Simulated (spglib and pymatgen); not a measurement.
Simulated powder pattern, Co Kα, λ = 1.79026 Å (kinematic, ideal powder, no thermal factors, no anomalous dispersion; the 14 strongest lines at most, above 1 %, up to 2θ = 90°):

```csv
2θ (°),I/Imax (%)
25.34,16
29.05,14
38.92,100
51.49,45
52.04,14
58.23,10
60.20,1.9
60.70,3.7
66.38,20
76.24,27
83.13,1.4
83.57,1.4
88.66,18
89.53,8.7
```

Task: Pick the candidate that matches the pattern.
A) CaCuSi, P-6m2 (No. 187), a = b = 4.1218 Å, c = 4.0810 Å, α = β = 90.00°, γ = 120.00°
B) CeCuSi, P-6m2 (No. 187), a = b = 4.1036 Å, c = 4.1214 Å, α = β = 90.00°, γ = 120.00°
C) Ca5(SiN3)2, C2/c (No. 15), a = 9.8097 Å, b = 6.0401 Å, c = 12.7263 Å, α = γ = 90.00°, β = 100.26°
D) YbCuSi, P6₃/mmc (No. 194), a = b = 4.0827 Å, c = 8.0671 Å, α = β = 90.00°, γ = 120.00°

Result: A, CaCuSi, P-6m2 (No. 187), a = b = 4.1218 Å, c = 4.0810 Å, α = β = 90.00°, γ = 120.00°

Other candidates: YbCuSi, DFT-relaxed, Materials Project mp-8124; Ca5(SiN3)2, DFT-relaxed, Materials Project mp-571333; CeCuSi, DFT-relaxed, Materials Project mp-1226620.

Coordinates from mp-1227246 of the Materials Project (computed, not measured). By spglib and pymatgen, symprec 0.01 Å.
